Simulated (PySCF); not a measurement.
Gas-phase reaction: SiCl + 3 SiHCl₃ = 3 SiHCl₂ + SiCl₄. Level: PBE0/def2-QZVP†; standard pressure 1 bar.

Computed with PySCF and rigid-rotor harmonic-oscillator thermochemistry at 1 bar. † marks an energy on the PBE0/def2-TZVP geometry and frequencies. Open shells (unrestricted): SiCl (multiplicity 2, electronic degeneracy 4), SiHCl₂ (multiplicity 2); the rest are closed-shell singlets. Spin-orbit splitting is ignored; it lowers the true energy and changes the entropy of SiCl. SiHCl₂: computed as isolated molecules; such fragments, hydroxides, amides, oligomers or adducts are transient or little studied in the gas. The harmonic model lacks anharmonicity and excited electronic states, which grow with temperature; levels with a mode under 35 cm⁻¹ are left out.

| T (K) | 1000/T (1/K) | log10 K |
|---|---|---|
| 800 | 1.2500 | -9.73 |
| 1000 | 1.0000 | -7.37 |
| 1200 | 0.8333 | -5.79 |
| 1400 | 0.7143 | -4.67 |
| 1600 | 0.6250 | -3.83 |
| 1800 | 0.5556 | ? |

**Question.** Fit log10 K = a + b·(1000/T) to the five rows, get the mean ΔH° and ΔS°, and predict log10 K at 1800 K.

**Answer.** Means: 1000/T = 0.8845, log10 K = -6.278. Sums of products about the means: Sxy = -2.32176, Sxx = 0.245860, so b = Sxy/Sxx = -9.44 and a = -6.278 − (-9.44)×0.8845 = 2.07.
ΔH° = −R ln 10 × 1000 K × b = −19.145 × (-9.44) = 181 kJ; ΔS° = R ln 10 × a = 40 J/K. The run's own values go from 181 kJ and 40 J/K at 800 K to 179 kJ and 38 J/K at 1800 K.
Prediction at 1800 K: 2.07 + (-9.44)×0.5556 = -3.17. The computed value is -3.18, 0.01 from the line.
For scale, ΔH°(298 K) is 181 kJ at this level, 229 kJ at ωB97M-V/def2-TZVP†, and runs from 157 to 248 kJ over the 20 levels computed.
